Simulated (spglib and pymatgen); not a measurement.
Space group Fm-3m (No. 225); a = b = c = 5.0981 Å, α = β = γ = 90.00°

```tsv
atom	site	symmetry	x	y	z
Pm	4a	m-3m	0.0000	0.0000	0.0000
N	4b	m-3m	0.5000	0.5000	0.5000
```

Task: Expand the sites to the full conventional cell.

Result: 8 atoms, in fractional coordinates:

| atom | x | y | z |
|---|---|---|---|
| Pm | 0.0000 | 0.0000 | 0.0000 |
| Pm | 0.0000 | 0.5000 | 0.5000 |
| Pm | 0.5000 | 0.0000 | 0.5000 |
| Pm | 0.5000 | 0.5000 | 0.0000 |
| N | 0.0000 | 0.0000 | 0.5000 |
| N | 0.0000 | 0.5000 | 0.0000 |
| N | 0.5000 | 0.0000 | 0.0000 |
| N | 0.5000 | 0.5000 | 0.5000 |

Structure: Materials Project mp-1018160, relaxed with DFT. Analysis: spglib and pymatgen, 0.01 Å.
